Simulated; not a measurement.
Related cells compared by their band gap.

Cell A: a supercell of 64 sites of Si (diamond, Fd-3m) with one empty Si site amid 4 Si; spin state with PBE: run without spin, k-point mesh 2×2×2.
```xyz
63
Lattice="10.9400 0.0000 0.0000 0.0000 10.9400 0.0000 0.0000 0.0000 10.9400" Properties=species:S:1:pos:R:3 pbc="T T T"
Si    -0.0027     0.0030    10.9425
Si     9.5555     6.8428     1.3752
Si    -0.0125     8.2108     2.7350
Si     9.5665     9.5763     9.5758
Si     2.7435     0.0009     2.7417
Si     1.3793     6.8427     9.5697
Si     2.7435     8.2043     0.0047
Si     1.3680     9.5765     1.3693
Si    -0.0025     0.0029     5.4726
Si     9.5763     6.8447     6.8444
Si    10.9470     8.2107     8.2101
Si     9.5554     9.5704     4.1028
Si     2.7434    10.9452     8.2039
Si     1.3582     6.8449     4.1008
Si     2.7553     8.1741     5.4712
Si     1.3794     9.5701     6.8422
Si    -0.0024     5.4732     0.0028
Si     9.5667     1.3697     1.3694
Si    10.9469     2.7354     2.7353
Si     9.5556     4.1033     9.5702
Si     2.7554     5.4747     2.7714
Si     1.3682     1.3699     9.5763
Si     2.7437     2.7421    10.9409
Si     1.3792     4.1035     1.3758
Si    -0.0025     5.4730     5.4728
Si     9.5555     1.3756     6.8422
Si    -0.0124     2.7352     8.2105
Si     9.5762     4.1014     4.1011
Si     2.7554     5.4715     8.1741
Si     1.3793     1.3760     4.1032
Si     2.7553     2.7719     5.4744
Si     1.3582     4.1011     6.8448
Si     5.4674     0.0032    10.9426
Si     4.1068     6.8368     1.3841
Si     5.4845     8.1452     2.8002
Si     4.1040     9.5544     9.5539
Si     8.1908    10.9454     2.7415
Si     6.8276     6.8368     9.5607
Si     8.1909     8.2041    10.9403
Si     6.8308     9.5547     1.3909
Si     5.4670     0.0030     5.4726
Si     4.1580     6.7132     6.7131
Si     5.4496     8.1443     8.1439
Si     4.1068     9.5612     4.1090
Si     8.1911     0.0007     8.2035
Si     6.7776     6.7157     4.2297
Si     8.1794     8.1746     5.4741
Si     6.8273     9.5612     6.8362
Si     5.4674     5.4731    10.9426
Si     4.1040     1.3917     1.3915
Si     5.4497     2.8017     2.8014
Si     4.1070     4.1094     9.5611
Si     8.1795     5.4716     2.7710
Si     6.8310     1.3913     9.5541
Si     8.1910     2.7418     0.0050
Si     6.8276     4.1094     1.3844
Si     4.1069     1.3847     6.8365
Si     5.4848     2.8009     8.1450
Si     4.1578     4.2326     4.2322
Si     8.1796     5.4744     8.1743
Si     6.8274     1.3848     4.1091
Si     8.1794     2.7714     5.4712
Si     6.7774     4.2305     6.7153
```

Cell B: a supercell of 64 sites of Si (diamond, Fd-3m) with one empty Si site amid 4 Si; two times Si off the lattice sites (4 Si at 2.34–2.49 Å); the closest two of these centres are 1.4 Å apart, the farthest 2.4 Å; spin state with PBE: run without spin, k-point mesh 2×2×2.
```xyz
65
Lattice="10.9400 0.0000 0.0000 0.0000 10.9400 0.0000 0.0000 0.0000 10.9400" Properties=species:S:1:pos:R:3 pbc="T T T"
Si     0.0000    10.9400    10.9385
Si     9.5713     6.8387     1.3775
Si     0.0088     8.2125     2.7265
Si     9.5726     9.5726     9.5704
Si     2.7275    10.9312     2.7265
Si     1.3506     6.8290     9.5891
Si     2.7381     8.2019    10.9265
Si     1.3764     9.5636     1.3511
Si     0.0000    10.9400     5.4888
Si     9.5787     6.8648     6.8163
Si     0.0035     8.1994     8.2129
Si     9.6202     9.6202     4.0828
Si     2.7406    10.9365     8.2129
Si     1.3550     6.8334     4.0977
Si     2.7187     8.2213     5.4359
Si     1.3705     9.5694     6.8511
Si     0.0000     5.4700     0.0267
Si     9.5636     1.3764     1.3511
Si    10.9312     2.7275     2.7265
Si     9.5894     4.1110     9.5891
Si     2.7269     5.4841     2.7288
Si     1.3674     1.3674     9.5704
Si     2.7326     2.7326     0.0102
Si     1.3687     4.1013     1.3775
Si     0.0000     5.4700     5.4789
Si     9.5694     1.3705     6.8511
Si    10.9365     2.7406     8.2129
Si     9.5850     4.1066     4.0977
Si     2.7088     5.4300     8.2169
Si     1.3197     1.3197     4.0828
Si     2.6740     2.6740     5.4126
Si     1.3613     4.0752     6.8163
Si     5.4700     0.0000     0.0267
Si     4.0986     6.8413     1.3660
Si     5.4559     8.2131     2.7288
Si     4.1110     9.5894     9.5891
Si     8.2125     0.0088     2.7265
Si     6.8373     6.8373     9.5934
Si     8.2074     8.2074     0.0102
Si     6.8387     9.5713     1.3775
Si     5.4700    10.9400     5.4789
Si     4.0134     6.9266     6.9261
Si     5.5100     8.2312     8.2169
Si     4.1066     9.5850     4.0977
Si     8.1994     0.0035     8.2129
Si     6.9062     6.9062     4.0378
Si     8.2659     8.2659     5.4126
Si     6.8648     9.5787     6.8163
Si     5.4700     5.4700     0.0176
Si     4.1013     1.3687     1.3775
Si     5.4841     2.7269     2.7288
Si     4.1027     4.1027     9.5934
Si     8.2131     5.4559     2.7288
Si     6.8290     1.3506     9.5891
Si     8.2019     2.7381    10.9265
Si     6.8413     4.0986     1.3660
Si     4.0752     1.3613     6.8163
Si     5.4300     2.7088     8.2169
Si     4.0338     4.0338     4.0378
Si     8.2312     5.5100     8.2169
Si     6.8334     1.3550     4.0977
Si     8.2213     2.7187     5.4359
Si     6.9266     4.0134     6.9261
Si     6.3347     6.3347     6.2350
Si     4.6052     4.6052     6.2350
```

Plane-wave PAW calculations with the program, its default PAW set, cutoff 420 eV. The structures are at rest with PBE, within the held lattices; other levels are single points on them. Some cells are metallic or hold partly filled levels, where a hybrid on a coarse mesh is less sure. Neutral cells; Fermi-Dirac smearing of at most 0.05 eV in the solids, energies taken to zero width. The lattices are those relaxed with PBE, so at other levels the solids can be strained. Larger cells are relaxed from a start prepared with the learned potential CHGNet till forces fall under 0.03 eV/Å, which some starts already meet. The structures are the rest points that the relaxations reached, not proven lowest. No correction for cell size. A dispersion term ran beside these levels; it doesn't touch the electrons. Gaps are highest filled to lowest empty Kohn-Sham level on the run's k-point mesh, states of defects and surfaces included; edges off the mesh make the true gap smaller, and under 0.08 eV counts as none; a gap is called direct where the least direct separation is within 0.02 eV of it.

Question: Predict the band gap (eV) of each cell with HSE06.

Answer: 
```json
[
 {"system": "A", "HSE06": "0.20"},
 {"system": "B", "HSE06": "0.56"}
]
```

With HSE06 the value of B exceeds that of A by 0.36 eV.
